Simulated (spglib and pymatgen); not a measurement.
Simulated powder pattern, Cu Kα1, λ = 1.54056 Å (kinematic, ideal powder, no thermal factors, no anomalous dispersion; the 14 strongest lines at most, above 1 %, up to 2θ = 90°):

| 2θ (°) | I/Imax (%) |
|---|---|
| 16.26 | 43 |
| 23.06 | 33 |
| 23.12 | 12 |
| 28.45 | 16 |
| 29.52 | 47 |
| 29.62 | 47 |
| 32.83 | 24 |
| 33.01 | 23 |
| 36.84 | 12 |
| 36.87 | 100 |
| 47.32 | 11 |
| 50.97 | 11 |
| 53.11 | 11 |
| 56.00 | 25 |

Q: Which structure gives this pattern?
(A) Eu(GaSe2)2, Cccm (No. 66), a = 6.2981 Å, b = 10.8445 Å, c = 10.9032 Å, α = β = γ = 90.00°
(B) Mn(GaSe2)2, I-42m (No. 121), a = b = 5.4674 Å, c = 11.6669 Å, α = β = γ = 90.00°
(C) Zn(GaSe2)2, I-4 (No. 82), a = b = 5.5615 Å, c = 10.9532 Å, α = β = γ = 90.00°
(D) Cd(GaSe2)2, I-4 (No. 82), a = b = 5.8023 Å, c = 10.8457 Å, α = β = γ = 90.00°

A: A, Eu(GaSe2)2, Cccm (No. 66), a = 6.2981 Å, b = 10.8445 Å, c = 10.9032 Å, α = β = γ = 90.00°

Other candidates: Cd(GaSe2)2, DFT-relaxed, Materials Project mp-3772; Zn(GaSe2)2, DFT-relaxed, Materials Project mp-15776; Mn(GaSe2)2, DFT-relaxed, Materials Project mp-1078002.

The structure is the DFT-relaxed one (GGA, GGA+U or r2SCAN) of Materials Project entry mp-1104392. Analysis: spglib and pymatgen, 0.01 Å.
